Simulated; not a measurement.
# Bethe-Salpeter calculation for Na2ZnCdCl6 (perovskite-derived) (P4/mmm)

Aim: the lowest excitons of Na2ZnCdCl6 (perovskite-derived) (P4/mmm), their binding, and the absorption edge.

Calculated with an electronic-structure code; G0W0 and the Bethe-Salpeter equation on PBEsol, plane waves, PAW.

### Step 1. The starting structure

The structure is tetragonal, space group P4/mmm (No. 123). Conventional cell: a = 4.961 Å, b = 4.961 Å, c = 9.827 Å, α = 90.00°, β = 90.00°, γ = 90.00°. Nearest to Na lie 8 Cl at 3.23 to 3.52 Å. Nearest to Cd lie 6 Cl at 2.48 to 2.61 Å. Zn has 6 Cl at 2.30 to 2.48 Å nearest. Cl has 1 Zn at 2.30 Å and 1 Cd at 2.61 Å and 4 Na at 3.52 Å nearest. Nearest to Cl lie 2 Cd at 2.48 Å. Nearest to Cl lie 2 Zn at 2.48 Å and 4 Na at 3.23 Å. It derives from NaCdCl3. Farther neighbours and most contacts between anions are not listed.

The structure was relaxed with PBEsol-D3(BJ). The runs that relaxed it are not among those shown. The default PAW set here is soft_2. Its files were made with PBE.

### Step 2. G0W0 for the gap opening

Now the one-shot GW correction: screening in the RPA, then the self-energy of the levels asked for.

This step: G0W0 on PBEsol, plane waves, PAW.

input.yaml reads:

```yaml
crystal:
  lattice:
    - [4.9605497837, 0.0, 0.0]
    - [0.0, 4.9605497837, 0.0]
    - [0.0, 0.0, 9.8274755719]
  atoms:
    - { symbol: Na, position: [0.0, 0.0, 0.7103604531] }
    - { symbol: Na, position: [0.0, 0.0, 0.2896395469] }
    - { symbol: Cd, position: [0.5, 0.5, 0.0] }
    - { symbol: Zn, position: [0.5, 0.5, 0.5] }
    - { symbol: Cl, position: [0.5, 0.5, 0.7339373585] }
    - { symbol: Cl, position: [0.5, 0.5, 0.2660626415] }
    - { symbol: Cl, position: [0.5, 0.0, 0.0] }
    - { symbol: Cl, position: [0.5, 0.0, 0.5] }
    - { symbol: Cl, position: [0.0, 0.5, 0.0] }
    - { symbol: Cl, position: [0.0, 0.5, 0.5] }
kpoints:
  mp_grid: { grid: [4, 4, 2] }
hamiltonian:
  xc: pbesol
scf:
  occupations: { method: fixed }
gw:
  n_empty_bands: 721
  ecut_chi: 120.0
  qp_bands: [v3, c3]
  qp_kpoints: band_edges
  screening: { model: contour_deformation }
```

On the command line:

```
> dft run input.yaml --threads 4 --pin off --max-ram 17510MiB --backend cpu --events-out ev --progress --plain --runs-dir out
```

Numbers of over 12 decimals in the logs are rounded to 6 here.

What it wrote:

```text
Engine: dft, aarch64-unknown-linux-gnu
Pseudopotentials: kind: paw
Pseudopotential: Na, paw, valence charge 9, recommended cutoff 420 eV (normal), Na.paw
Pseudopotential: Cd, paw, valence charge 20, recommended cutoff 420 eV (normal), Cd.paw
Pseudopotential: Zn, paw, valence charge 12, recommended cutoff 420 eV (normal), Zn.paw
Pseudopotential: Cl, paw, valence charge 7, recommended cutoff 420 eV (normal), Cl.paw
Functional definition: PBEsol
  exchange = pbesol_x
  correlation = pbesol_c
Crystal: 10 atoms, lattice volume = 241.825 Å³
Basis set: ecut = 420 eV, 4741 PW (Γ)
Bands: 56, of which v1, the nominal top of the filled ones, is band 46 counted from 1 (45 counted from 0)
Symmetry: 16 space group operations
Space group: P4/mmm (ITA 123), of the structure as read, at distance tolerance 6.2e-5 Å
k-points: 12 of 32
Non-local potential: Na, projectors of the file, l = 0: 3, l = 1: 2, l = 2: 1
Non-local potential: Cd, projectors of the file, l = 0: 3, l = 1: 2, l = 2: 2, l = 3: 1
Non-local potential: Zn, projectors of the file, l = 0: 2, l = 1: 2, l = 2: 3, l = 3: 1
Non-local potential: Cl, projectors of the file, l = 0: 2, l = 1: 2, l = 2: 2
PAW form: soft (Blöchl's): semilocal exchange-correlation on the pseudo side does not see the compensation charge
PAW frozen core: Na, regenerated for the run's functional, and the local potential with it (the file was generated under x = pbe(κ = 0.804, μ = 0.219515), c = pbe(β = 0.066725))
PAW frozen core: Cd, regenerated for the run's functional, and the local potential with it (the file was generated under x = pbe(κ = 0.804, μ = 0.219515), c = pbe(β = 0.066725))
[...]
gw.qp_kpoints: band_edges: 6 of 12 stored k-points solved, in 1 pass; an edge of the gap read off the rows below is read off those points alone
    valence top: of the k-points left out ik 4 came nearest to being solved in a further pass, in band 46 (counted from 1, as in the quasiparticle table): it holds the edge there only if its correction is more favourable than any solved in that band by at least 0.521 eV; those differ by 0.357 eV
    conduction bottom: of the k-points left out ik 2 came nearest to being solved in a further pass, in band 47 (counted from 1, as in the quasiparticle table): it holds the edge there only if its correction is more favourable than any solved in that band by at least 1.017 eV; those differ by 0.346 eV
    ik  band        ε_KS         Σx   Σc(E_QP)       V_xc       Z   E_QP_lin       E_QP  E_QP is
     0    44      1.9536   -20.9024     2.9175   -16.6178  0.7656     0.5509     0.5865  root
     0    45      2.1007   -20.9359     2.9794   -16.5976  0.7622     0.7039     0.7419  root
     0    46      2.1007   -20.9359     2.9794   -16.5976  0.7622     0.7039     0.7419  root
     0    47      4.6576   -10.2398    -3.6970   -14.8494  0.8164     5.5777     5.5702  root
     0    48      6.7046    -3.7891    -3.2026    -7.6066  0.8476     7.3235     7.3195  root
     0    49      7.7198   -12.4615    -3.9598   -17.4157  0.7905     8.7317     8.7141  root
     1    44      1.8925   -20.9603     2.9090   -16.6884  0.7665     0.4945     0.5296  root
     1    45      2.0963   -20.9428     3.0033   -16.5717  0.7617     0.6896     0.7285  root
[...]
11    46      3.2924   -25.4784     2.6213   -21.8466  0.7822     2.2679     2.2819  root
    11    47      8.0602    -3.5694    -3.2960    -7.6362  0.8441     8.8380     8.8310  root
    11    48      8.3021    -3.3086    -3.2245    -7.2124  0.8447     8.9869     8.9813  root
    11    49      9.0176    -9.7559    -4.3059   -15.0873  0.7925    10.0625    10.0430  root
[key lines of the parts left out:]
SCF converged after 8 iterations
Free energy (F): -20793.828944 eV
Fermi energy:    3.292437 eV
```

It took 16 min on 4 threads of Arm Neoverse V1, shared host; peak memory 4.5 GiB; 62 min of CPU time.

This step gave:

| Quantity | Value |
| --- | --- |
| bands summed | 767 |
| RPA ε∞ on this mesh (eigenvalues) | 3.191, 3.250, 3.250 |
| plane waves in the screening matrix | 733 |
| q-points in the mesh | 32 |
| G0W0 gap on the mesh | 3.288 eV |
| k of the valence top | -0.5, -0.5, -0.5 |
| k of the conduction bottom | 0, 0, 0 |
| starting gap on the mesh | 1.365 eV |
| Z at the valence top | 0.7822 |
| Z at the conduction bottom | 0.8164 |
| least direct G0W0 gap on the computed points | 4.828 eV |

The gap on the mesh goes from 1.37 eV to 3.29 eV, a correction of +1.92 eV. Between the two edge states, bare exchange in place of the xc potential would open the gap by 8.24 eV, and correlation takes back 6.32 eV.

The least gap on the mesh changes by +1.923 eV and the levels at the start's least direct gap part by 2.271 eV; the latter is taken as a rigid shift (scissors) of the empty bands in the next step.

### Step 3. Excitons and spectrum

Optical absorption needs the electron-hole interaction, solved here in a basis of vertical transitions on the mesh. The screening is rebuilt for this mesh, statically, with 392 empty bands and 150 eV, which need not match the G0W0 run that gave the shift.

This step: Bethe-Salpeter equation with static RPA screening on PBEsol, plane waves, PAW.

Edit input.yaml of step 2 so:

```diff
@@ -23,6 +23,14 @@
 gw:
-  n_empty_bands: 721
-  ecut_chi: 120.0
-  qp_bands: [v3, c3]
-  qp_kpoints: band_edges
-  screening: { model: contour_deformation }
+  n_empty_bands: 392
+  ecut_chi: 150
+  qp_bands: [v1, c1]
+  qp_kpoints: []
+  bse:
+    transition_bands: [v17, c4]
+    qp_source: scissors
+    spin: both
+    broadening: 0.1
+    e_max: 10
+    de: 0.1
+    n_excitons: 12
+    scissors: 2.271
```

What it wrote:

```text
[...]
Crystal: 10 atoms, lattice volume = 241.825 Å³
Basis set: ecut = 420 eV, 4741 PW (Γ)
Bands: 56, of which v1, the nominal top of the filled ones, is band 46 counted from 1 (45 counted from 0)
[... 1 set-up line left out ...]
[...]
k-points: 12 of 32
[...]
SCF iter   1: F=—  HF=-20793.845131 eV  |F-HF|=—  |Δ(HF+E_count)|=         —  Δρ=4.36e-3  dr2=5.48e-2  ethr=1.77e-3  ⟨swp⟩=4.9  Hψ=2156  notcnv=0  defer=87
[...]
SCF iter   8: F=-20793.828944 eV  HF=-20793.828944 eV  |F-HF|=8.05e-9  |Δ(HF+E_count)|=   7.68e-8  Δρ=4.02e-6  dr2=2.90e-8  ethr=1.09e-10  ⟨swp⟩=13.3  Hψ=2878  notcnv=0
SCF 1 converged in 8 iterations: F = -20793.828944 eV  dr2 = 2.90e-8
[...]
NSCF: frozen V_eff on 12 k-points
G₀W₀ screening: q 1/12
[... further progress lines ...]
BSE kernel: spin channel 1/2
BSE solve: spin channel 1/2
BSE kernel: spin channel 2/2
BSE solve: spin channel 2/2
SCF converged after 8 iterations
Free energy (F): -20793.828944 eV
[...]
Internal energy: -20793.828944 eV  (E = F + TS)
E sigma→0 (E₀):  -20793.828944 eV
Fermi energy:    3.292437 eV
[...]
--- Band table (eV; the first three rows and the last of 12) ---
  k-point 0: bands = [... 42 lower, 1.9536, 1.9536, 2.1007, 2.1007, 4.6576, 6.7046, 7.7198, 8.7657, ... 6 higher]
  k-point 1: bands = [... 42 lower, 1.8925, 1.8925, 2.0963, 2.0963, 5.8321, 5.9940, 7.2493, 7.6512, ... 6 higher]
  k-point 2: bands = [... 42 lower, 1.9334, 2.0009, 2.1989, 2.2171, 5.8900, 7.4142, 8.2256, 8.9334, ... 6 higher]
  k-point 11: bands = [... 42 lower, 2.2615, 2.3659, 2.7712, 3.2924, 8.0602, 8.3021, 9.0176, 9.2710, ... 6 higher]
--- G₀W₀: static screening alone, 32 q-points, 392 empty bands' worth ---
[...]
no quasiparticle row is asked (gw.qp_kpoints: []): no self-energy is formed
--- BSE, the full Hamiltonian: transition bands 30..50 (1-based), QP source scissors Δ = 2.2710 eV, η = 0.1000 eV ---
  direct gap over the transition bands E_g = 4.8278 eV
  independent-particle ε₂ (isotropic): the first peak in photon energy that reaches 0.5 of the largest value on the photon grid stands at 7.0000 eV
  singlet: D = 2201 transitions (at most N_k N_v N_c = 32·18·5), matrices of 4.92 MB by symmetry, their asymmetry as assembled 4.15e-18
    solver: dense (2201 poles)
    ε₂ (isotropic): the first peak in photon energy that reaches 0.5 of the largest value on the photon grid stands at 6.4000 eV
    lowest excitons Ω (binding E_g − Ω): Ω1 = 4.2372 eV (0.5906 eV) Ω2 = 4.2372 eV (0.5906 eV) Ω3 = 4.3943 eV (0.4335 eV)
  triplet (exchange-off; dark — its exciton energies are the physical product): D = 2201 transitions (at most N_k N_v N_c = 32·18·5), matrices of 4.92 MB by symmetry, their asymmetry as assembled 4.16e-18
    solver: dense (2201 poles)
[...]
```

Wall time 4.5 min (4 threads); peak memory 2.2 GiB; 18 min of CPU time.

bse_excitons_triplet.tsv:

```text
# bse excitons: channel = triplet (dark — its exciton energies are the physical product), n_excitons = 12 (ranked ascending in energy_ev)
# transition_bands = [30, 50] (1-based inclusive; [v17, c4]), kernel dimension D = 2201 (at most N_k N_v N_c = 32 x 18 x 5), memory of the matrices that symmetry leaves = 4916368 bytes
# qp_source = scissors, shift_ev = 2.271000
# broadening_ev = 0.100000
# hamiltonian = full (excitation and de-excitation coupled)
# exchange_cutoff = none
# solver = dense
# direct_gap_ev = 4.827825
# matrix_asymmetry = 4.155847e-18
# rank	energy_ev	weight_ang2	binding_ev
1	4.210853	9.264241e-1	0.616972
2	4.210853	9.264241e-1	0.616972
3	4.369638	8.068377e-1	0.458187
4	4.369638	8.068377e-1	0.458187
5	4.383896	1.637417e0	0.443929
6	4.431010	0.000000e0	0.396815
7	4.750315	4.934797e-2	0.077510
8	4.750315	4.934797e-2	0.077510
9	4.767698	0.000000e0	0.060127
10	4.767698	0.000000e0	0.060127
11	4.863797	0.000000e0	-0.035972
12	5.180375	0.000000e0	-0.352550
```

This step gave:

| Quantity | Value |
| --- | --- |
| RPA ε∞ on this mesh (eigenvalues) | 3.184, 3.243, 3.243 |
| lowest singlet exciton | 4.237 eV |
| binding of the lowest state below the direct gap | 0.5906 eV |
| first strong exciton (over a fiftieth of the strongest listed) | 4.237 eV |
| direct gap of the transition levels | 4.828 eV |
| transitions in the window | 2201 |
| lowest triplet exciton | 4.211 eV |
| triplet binding | 0.6170 eV |

The binding is 0.92 times the screened Coulomb term of one mesh cell (0.64 eV), so it is not shown settled.

The lowest singlet stands at 4.237 eV, 0.591 eV under the least direct gap on its mesh.

Singlet. Exciton lines, with heights relative to the strongest:

```csv
position (eV),lines merged,label,"weight, relative"
4.237,2,binding 0.591 eV,100
4.394,2,binding 0.433 eV,83
4.407,1,binding 0.420 eV,84
4.457,1,binding 0.371 eV,0.0
4.770,2,binding 0.058 eV,4.8
4.802,2,binding 0.025 eV,0.0
4.890,1,0.062 eV above the gap,0.0
5.297,1,0.469 eV above the gap,9.3
```

Labels count from the least direct gap. A state built on deeper or higher bands can be bound though it lies near or above that gap.

The ε₂ has structure finer than the step of the table below, so its rows give means over 0.25 eV, whole bins alone (the curve runs from 0 to 10 eV). Peaks (eV: height): BSE xx=yy 6.300: 3.46, 7.000: 3.60, 7.500: 3.96, 8.700: 2.28; BSE zz 5.500: 2.24, 6.400: 3.40, 7.100: 6.33, 8.700: 1.98; no interaction, no local fields xx=yy 6.900: 2.21, 8.300: 4.45, 8.900: 3.93, 9.500: 2.76; no interaction, no local fields zz 5.000: 1.07, 7.000: 2.21, 8.700: 3.94, 9.500: 2.80.

Lorentzian half-width 0.1 eV; transition window only. Limits: finite bands, cutoff and mesh; d shell near the gap, gap tends to lie low; no spin-orbit coupling; exciton not shown settled in the k mesh. Table of ε₂ by photon energy; means over each step:

```csv
photon energy (eV),BSE xx=yy,BSE zz,"no interaction, no local fields xx=yy","no interaction, no local fields zz"
0.25,0.00118,0.00106,6.9e-4,6.4e-4
0.50,0.00238,0.00214,0.00138,0.00128
0.75,0.00364,0.00327,0.00210,0.00195
1.00,0.00498,0.00448,0.00286,0.00265
1.25,0.00646,0.00579,0.00366,0.00339
1.50,0.00811,0.00726,0.00452,0.00418
1.75,0.0100,0.00893,0.00547,0.00505
2.00,0.0123,0.0109,0.00653,0.00602
2.25,0.0150,0.0133,0.00774,0.00711
2.50,0.0185,0.0162,0.00914,0.00838
2.75,0.0232,0.0200,0.0108,0.00986
3.00,0.0298,0.0253,0.0129,0.0117
3.25,0.0401,0.0332,0.0155,0.0139
3.50,0.0593,0.0464,0.0191,0.0169
3.75,0.107,0.0738,0.0243,0.0210
4.00,0.352,0.163,0.0331,0.0275
4.25,1.20,0.797,0.0517,0.0395
4.50,0.770,1.11,0.121,0.0710
4.75,0.278,0.274,0.533,0.248
5.00,0.296,0.217,0.581,0.737
5.25,0.981,0.485,0.180,0.228
5.50,1.66,1.75,0.124,0.109
5.75,1.21,1.16,0.181,0.128
6.00,1.62,1.59,0.501,0.279
6.25,2.82,2.21,0.821,0.800
6.50,2.48,2.43,1.13,1.14
6.75,2.40,1.71,1.56,1.56
7.00,3.25,4.17,2.11,1.88
7.25,3.51,3.61,1.59,1.53
7.50,3.79,2.87,1.30,0.961
7.75,2.68,2.33,1.78,1.90
8.00,1.86,2.07,2.23,2.75
8.25,1.83,1.86,3.77,3.25
8.50,1.65,1.30,3.81,3.38
8.75,1.98,1.67,3.32,3.34
9.00,1.38,1.24,3.00,2.05
9.25,0.714,1.01,2.20,2.44
9.50,0.460,0.555,2.48,2.65
9.75,0.311,0.392,2.24,2.12
```

### Step 4. Summary of results

```json
{
 "direct gap of the transition levels": "4.828 eV",
 "lowest singlet exciton": "4.237 eV (not shown settled in the k mesh)",
 "binding of the lowest state below the direct gap": "0.591 eV (not shown settled in the k mesh)",
 "first strong exciton (over a fiftieth of the strongest listed)": "4.237 eV (not shown settled in the k mesh)",
 "lowest triplet exciton": "4.211 eV (not shown settled in the k mesh)",
 "BSE settings": "4×4×2 mesh, bands v17 to c4, scissors 2.271 eV, screening to 150 eV, broadening 0.1 eV",
 "known limits": "not at the basis limit; d shell near the gap, gap tends to lie low; no spin-orbit coupling"
}
```

The lowest singlet lies at 4.237 eV, 0.591 eV below the direct gap of 4.828 eV and is bright. The lowest triplet lies 26 meV below the lowest singlet; electron-hole exchange lifts the singlet. Averaged over the axes and within the window, the tallest peak of ε₂ lies at 8.3 eV without the electron-hole interaction and at 7.1 eV with it (not always the same feature), and its height goes from 4.1 to 4.1; the share of the area under ε₂ that lies below the direct gap goes from 2 % (broadening alone) to 7 %. One cell of this mesh carries a screened Coulomb term of about 0.64 eV (Madelung constant of a cube times e² over ε∞ and the supercell's size, a rough estimate for this lattice), and the binding is 0.92 times that, so much of it may be the mesh's own, and it is not shown settled. A rigid shift treats all transitions alike. In the G0W0 table the openings from the upper filled bands to the empty bands at the same k run from +1.69 to +2.45 eV (median +2.16), where the shift is +2.27 eV, so peaks stand off by such differences. Screening is static and electronic alone, with no phonons, and the spectrum holds only transitions inside the band window. A d shell, filled or nearly so, lies near the gap. One-shot GW converges very slowly in bands there, not always from below, and on a semilocal start the gap tends to come out low; starts rich in exact exchange can overshoot instead. The many-body steps are scalar-relativistic: spin-orbit coupling is not in them.

[Paths, hosts, dates, memory and timing lines, banners, echoed tables and standing remarks are left out of the program output.]

[Logs are printed without paths, hosts, clocks, repeated set-up lines and the standing remarks that a program may print on its own settings, such as how far it seeks lower states.]

[Runs of the session that timed out or met a known fault of the program may be left out.]

[Cells called generated may have been cut or substituted from an entry of the Crystallography Open Database or the Materials Project.]

[Hosts, paths, dates, database ids (printed as entryN), source tags and the programs' standing remarks are cut or masked in the printed files.]
